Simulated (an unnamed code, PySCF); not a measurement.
Gas-phase reaction (SMILES): C[Si](N)(N)N + 3 [SiH4] (SiH4) → C[SiH3] [methylsilane] + 3 N[SiH3]; bond separation energy.

Each molecule is optimised on its own at B3LYP-D3(BJ)/def2-TZVP (unnamed code), one conformer each, not searched for the lowest. Valence correlation only, unless marked. Spin-orbit coupling is left out. No relativistic terms. CBS marks a two-point X^-3 extrapolation of the correlation energy; Hartree-Fock from the larger set. [CCSD(T)-MP2]/basis is that difference in the basis named. Thermal terms are rigid-rotor harmonic-oscillator values from B3LYP-D3(BJ) frequencies (unnamed code or PySCF) at 298.15 K and 1 atm. 1 Eh = 627.5095 kcal/mol.

```tsv
species	E, RI-MP2/CBS(cc-pV(T+d)Z,cc-pV(Q+d)Z)+[CCSD(T)-MP2]/cc-pV(T+d)Z (unnamed code) (Eh)	E, r2SCAN-D4/def2-TZVPD (unnamed code + dftd4) (Eh)	H - E (Eh)
C[Si](N)(N)N	-496.77836	-497.35073	0.12547
C[SiH3]	-330.73641	-331.17241	0.06602
N[SiH3]	-346.80066	-347.23851	0.05540
[SiH4] (SiH4)	-291.46100	-291.85367	0.03520
```

Task: Work out ΔE and ΔH at 298.15 K at the first level, then ΔH at the second.

Result: 
1. ΔE = [(-330.73641) + 3×(-346.80066)] - [(-496.77836) + 3×(-291.46100)] = 0.02297 Eh = 14.4 kcal/mol at RI-MP2/CBS(cc-pV(T+d)Z,cc-pV(Q+d)Z)+[CCSD(T)-MP2]/cc-pV(T+d)Z.
2. The terms H - E add up to 0.00115 Eh, so ΔH = (0.02297 + (0.00115))×627.5095 = 15.1 kcal/mol.
3. At r2SCAN-D4/def2-TZVPD the same steps give ΔE = 14.9 and ΔH = 15.7 kcal/mol, a shift of +0.6 from the first level.
4. These values are not checked against measurement here, since the tables used lack a sound gas-phase enthalpy of formation for at least one species.
